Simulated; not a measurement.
DFT, PBE, plane waves, its soft PAW files of 3 December: diamond-structure Si, atoms displaced (Si64), 64 atoms. Basis and mesh were picked for this test and aren't claimed converged.

```yaml
cell: 10.86, 10.86, 10.86 Å; 90, 90, 90°
distance_to_the_nearest_atom: 2.25 to 2.37 Å
task: single point
k mesh: 2×2×2
hamiltonian.xc: pbe
kind_of_files: paw
scf.occupations.method: fixed
output.forces: true
memory maximum (--max-ram): 200GiB
accuracy: medium (default)
basis.precision: auto (default)
basis.xc_grid: 2 (default)
scf.eigensolver.kind: auto (default)
scf.mixing.algorithm: auto (default)
scf.mixing.preconditioner: auto (default)
scf.convergence.dr2_threshold: 1e-06 (default)
scf.lower_state_search: light (default)
k-points after symmetry: 8
bands_at_the_start: 192
electrons: 256
plane waves at Γ: 25173
cutoff (eV): 420
FFT grid: 75×75×75
symmetry_operations: 1
```

Hardware: Arm Neoverse V2, 96 cores on 1 socket, no SMT, 1 L3 cache group.

Wall times, medians of two to five repeats, each run alone on the node (launch to exit). Unless noted, each process is bound to its own block of adjacent cores. The times hold for this build (release build for Arm (Neoverse V2), one process with threads). Scratch files lie in a memory file system.

| cores | layout | wall time | speed-up over 4 | efficiency | core-seconds |
|---|---|---|---|---|---|
| 4 | 4 threads | 22 s | 1.0× | 100 % | 89 |
| 8 | 8 threads | 11 s | 2.0× | 98 % | 91 |
| 16 | 16 threads | 6.5 s | 3.4× | 85 % | 100 |
| 24 | 24 threads | 5.0 s | 4.5× | 74 % | 120 |
| 32 | 32 threads | 4.1 s | 5.4× | 67 % | 130 |
| 48 | 48 threads | 3.3 s | 6.7× | 56 % | 160 |
| 64 | 64 threads | 2.9 s | 7.6× | 47 % | 190 |
| 88 | 88 threads | 2.3 s | 9.5× | 43 % | 210 |

Efficiency, counted from 4 cores, is near one half at 64 cores. The shortest time, 2.3 s, comes at 88 cores. The largest part on 88 cores, band solves (diag), takes 17 s on 4 and 1.4 s there.

Keys are those of the program.
